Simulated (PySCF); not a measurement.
Gas-phase reaction: SiH2 + 2 H ⇌ SiH4

Method: PySCF energies plus ideal-gas RRHO corrections (1 bar). Table values come from the NASA 1993 polynomials. † marks an energy on the PBE0/def2-TZVP geometry and frequencies; other levels use their own. Open shells (unrestricted): H (multiplicity 2); the rest are closed-shell singlets. For this reaction the table lies outside the span of B3LYP, CCSD(T), M06-2X, MP2, PBE0, r2SCAN, ωB97M-V, ωB97X-V in their largest bases here; which side is off was not settled. The table's entry may be an old estimate for SiH2 (not checked at source).

PBE/def2-SVP gives ΔH°(298 K) = -654.0 kJ.

What does LDA/def2-TZVP† give, and where does the table lie?

LDA/def2-TZVP†: -718.5 kJ. Table: -647.0 kJ.
